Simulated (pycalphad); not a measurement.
An equivalent pycalphad script:

```python
from pycalphad import Database, equilibrium, calculate, variables as v
import numpy as np
db = Database('COST507.tdb')
comps = ['MG', 'AL', 'MN', 'VA']
phases = ['AL11MN4', 'AL12MN', 'AL4MN', 'AL6MN', 'AL8MN5_D810', 'ALMGMN_T', 'ALMG_BETA', 'ALMG_EPS', 'ALMG_GAMMA', 'BCC_A2', 'CBCC_A12', 'CUB_A13', 'FCC_A1', 'HCP_A3', 'LIQUID']
eq = equilibrium(db, comps, phases, {v.X('AL'): 0.1452, v.X('MN'): 0.038, v.T: np.arange(1650, 349, -50), v.P: 101325, v.N: 1}, output=['HM', 'SM'])
```

All values are pycalphad results on the COST 507 light-alloy database (1999) (1 atm), not direct measurements. No gas phase is included, though pure Mg would boil below 1650 K. The database dates from 1999; later assessments differ in places, in temperatures and in the compounds included. Phase fractions are per mole of atoms. Kinetics are ignored, which matters at the lower temperatures.

Results at three of the temperatures:

```
T = 1100.00 K, P = 101325 Pa, N = 1 mol of atoms
G = -58732 J/mol, H = 29767 J/mol, S = 80.45 J/(mol K)  (SER reference)
chemical potentials (J/mol): Mg -55993, Al -70872, Mn -71205
phase             fraction      x(Mg)      x(Al)      x(Mn)
LIQUID              0.9404     0.8671     0.1248     0.0081
HCP_A3              0.0596     0.0227     0.4677     0.5096
```

```
T = 650.00 K, P = 101325 Pa, N = 1 mol of atoms
G = -28166 J/mol, H = 6470 J/mol, S = 53.29 J/(mol K)  (SER reference)
chemical potentials (J/mol): Mg -25502, Al -31985, Mn -70839
phase             fraction      x(Mg)      x(Al)      x(Mn)
HCP_A3              0.8575     0.9525     0.0475   7.92e-07
AL11MN4             0.1425       none     0.7333     0.2667
```

```
T = 600.00 K, P = 101325 Pa, N = 1 mol of atoms
G = -25559 J/mol, H = 5041 J/mol, S = 51.00 J/(mol K)  (SER reference)
chemical potentials (J/mol): Mg -22867, Al -28228, Mn -73209
phase             fraction      x(Mg)      x(Al)      x(Mn)
HCP_A3              0.8575     0.9525     0.0475   9.02e-08
AL11MN4             0.1425       none     0.7333     0.2667
```

Changes of the phase set, refined by bisection:

```tsv
T (K)	phases above	phases below
1342.2	LIQUID	HCP_A3 + LIQUID
1089.1	HCP_A3 + LIQUID	AL8MN5_D810 + HCP_A3 + LIQUID
1087.5	AL8MN5_D810 + HCP_A3 + LIQUID	AL8MN5_D810 + LIQUID
861.0	AL8MN5_D810 + LIQUID	AL8MN5_D810 + HCP_A3 + LIQUID
817.1	AL8MN5_D810 + HCP_A3 + LIQUID	AL11MN4 + AL8MN5_D810 + HCP_A3
806.9	AL11MN4 + AL8MN5_D810 + HCP_A3	AL11MN4 + HCP_A3
560.8	AL11MN4 + HCP_A3	AL11MN4 + AL4MN + HCP_A3
380.9	AL11MN4 + AL4MN + HCP_A3	AL11MN4 + AL6MN + HCP_A3
```

Database names, with the compositions (at.%) that they take in these runs: AL8MN5_D810: Al 51-56 Mn 44-49; AL11MN4: Al 73 Mn 27; AL4MN: Al 80 Mn 20; AL6MN: Al 86 Mn 14. HCP_A3 is hcp. An entry "none" or "no" means that the model of the phase leaves that element out.
